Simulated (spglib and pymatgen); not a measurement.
Space group Pm-3m (No. 221); a = 3.814 Å, b = 3.814 Å, c = 3.814 Å, α = 90.00°, β = 90.00°, γ = 90.00°

| atom | site | symmetry | x | y | z |
|---|---|---|---|---|---|
| Cr | 1a | m-3m | 0.0000 | 0.0000 | 0.0000 |
| Ir | 3c | 4/mm.m | 0.0000 | 0.5000 | 0.5000 |

Question: List all atoms of the conventional cell.

Answer: 4 atoms, in fractional coordinates:

```
atom       x       y       z
----  ------  ------  ------
Cr    0.0000  0.0000  0.0000
Ir    0.0000  0.5000  0.5000
Ir    0.5000  0.0000  0.5000
Ir    0.5000  0.5000  0.0000
```

Structure: Materials Project mp-12083, relaxed with DFT. By spglib and pymatgen, symprec 0.01 Å.
